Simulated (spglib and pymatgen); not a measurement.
```cif
data_Mn4Si4Sm2
_chemical_formula_sum 'Sm2 Mn4 Si4'
_space_group_name_H-M_alt 'I4/mmm'
_space_group_IT_number 139
_space_group_name_Hall '-I 4 2'
_cell_length_a 3.92619
_cell_length_b 3.92619
_cell_length_c 10.59915
_cell_angle_alpha 90.000
_cell_angle_beta 90.000
_cell_angle_gamma 90.000
loop_
_atom_site_label
_atom_site_type_symbol
_atom_site_symmetry_multiplicity
_atom_site_Wyckoff_symbol
_atom_site_fract_x
_atom_site_fract_y
_atom_site_fract_z
_atom_site_occupancy
Sm1 Sm 2 a 0.00000 0.00000 0.00000 1
Mn1 Mn 4 d 0.00000 0.50000 0.25000 1
Si1 Si 4 e 0.00000 0.00000 0.38080 1
```

Question: How many optical modes are there at Γ, of which symmetry, and which show in IR and Raman spectra?

Answer: Point group 4/mmm, 5 atoms in the primitive cell, 15 modes. Γ = A1g + B1g + 2Eg + 3A2u + 3Eu. Acoustic: A2u + Eu. IR active: 2A2u + 2Eu. Raman active: A1g + B1g + 2Eg. Silent: none. (Labels as in phonopy's character tables, standard setting.)

The structure is the DFT-relaxed one (GGA, GGA+U or r2SCAN) of Materials Project entry mp-13473. By spglib and pymatgen, symprec 0.01 Å.
